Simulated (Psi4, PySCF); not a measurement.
The Psi4 input:
```
memory 2 GB

molecule {
1 2
  C     2.00294028   -0.41021361    0.16021527
  C     1.32017364    0.86190136   -0.23020413
  O    -0.05087630    0.69086457   -0.60976927
  C    -0.78972889   -0.14808163    0.06661509
  C    -2.24935043   -0.06307786   -0.26890317
  O    -0.37360402   -0.93543874    0.89428911
  H     1.30280795   -0.91414979    0.90202511
  H     2.09229054   -1.13156382   -0.65348369
  H     2.95175194   -0.24230305    0.66487282
  H     1.36509661    1.61938280    0.56399631
  H     1.78547838    1.30016501   -1.12863804
  H    -2.76622045    0.44666214    0.54677593
  H    -2.66678935   -1.06607459   -0.34734458
  H    -2.37278055    0.50130511   -1.19070072
}

set basis 6-31g*
set reference uks
set scf_type pk
set puream true
set d_convergence 1e-8
set dft_radial_points 99
set dft_spherical_points 590

energy('cam-b3lyp')
print_variables()
```

Task: Convert this to an input for PySCF.

Result: One answer among several that fit: 
```python
from pyscf import gto, scf, dft

mol = gto.M(
    atom='''
C     2.00294028   -0.41021361    0.16021527
C     1.32017364    0.86190136   -0.23020413
O    -0.05087630    0.69086457   -0.60976927
C    -0.78972889   -0.14808163    0.06661509
C    -2.24935043   -0.06307786   -0.26890317
O    -0.37360402   -0.93543874    0.89428911
H     1.30280795   -0.91414979    0.90202511
H     2.09229054   -1.13156382   -0.65348369
H     2.95175194   -0.24230305    0.66487282
H     1.36509661    1.61938280    0.56399631
H     1.78547838    1.30016501   -1.12863804
H    -2.76622045    0.44666214    0.54677593
H    -2.66678935   -1.06607459   -0.34734458
H    -2.37278055    0.50130511   -1.19070072
''',
    basis='6-31g*',
    charge=1,
    spin=1,
    verbose=3,
)

mf = dft.UKS(mol)
mf.xc = 'camb3lyp'
mf.grids.atom_grid = (99, 590)
mf.grids.prune = None
mf.kernel()
```

Both were run: Psi4 gave -307.191453 Eh and PySCF -307.191452 Eh, 0.000 mEh apart.
